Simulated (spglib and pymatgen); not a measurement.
PtI3: one structure

Space group C2/c (No. 15); a = 6.980 Å, b = 12.230 Å, c = 13.429 Å, α = γ = 90.00°, β = 101.46°

| atom | site | symmetry | x | y | z |
|---|---|---|---|---|---|
| Pt | 4e | 2 | 0.0000 | 0.0953 | 0.2500 |
| Pt | 4d | -1 | 0.2500 | 0.2500 | 0.5000 |
| I | 8f | 1 | 0.1298 | 0.0623 | 0.6405 |
| I | 8f | 1 | 0.0975 | 0.2519 | 0.1198 |
| I | 8f | 1 | 0.3454 | 0.1007 | 0.3776 |

Which reflections appear in the electron diffraction pattern down [211]?

one of each Friedel pair, out to 0.62 1/Å (kinematic intensities, thin crystal, no double diffraction; above 0.5 % of the strongest):

```json
[
 {"hkl": "1 -1 -1", "g (1/Å)": "0.172", "d (Å)": "5.831", "I (%)": "43"},
 {"hkl": "0 2 -2", "g (1/Å)": "0.223", "d (Å)": "4.480", "I (%)": "28"},
 {"hkl": "1 1 -3", "g (1/Å)": "0.258", "d (Å)": "3.870", "I (%)": "2.4"},
 {"hkl": "1 -3 1", "g (1/Å)": "0.303", "d (Å)": "3.302", "I (%)": "86"},
 {"hkl": "2 -2 -2", "g (1/Å)": "0.343", "d (Å)": "2.915", "I (%)": "2.9"},
 {"hkl": "2 -4 0", "g (1/Å)": "0.439", "d (Å)": "2.280", "I (%)": "1.7"},
 {"hkl": "2 2 -6", "g (1/Å)": "0.517", "d (Å)": "1.935", "I (%)": "2.6"},
 {"hkl": "3 -5 -1", "g (1/Å)": "0.593", "d (Å)": "1.686", "I (%)": "2.0"},
 {"hkl": "2 -6 2", "g (1/Å)": "0.606", "d (Å)": "1.651", "I (%)": "100"},
 {"hkl": "3 1 -7", "g (1/Å)": "0.624", "d (Å)": "1.603", "I (%)": "15"}
]
```

The structure is the DFT-relaxed one (GGA, GGA+U or r2SCAN) of Materials Project entry mp-28268. Worked out with spglib and pymatgen to 0.01 Å.
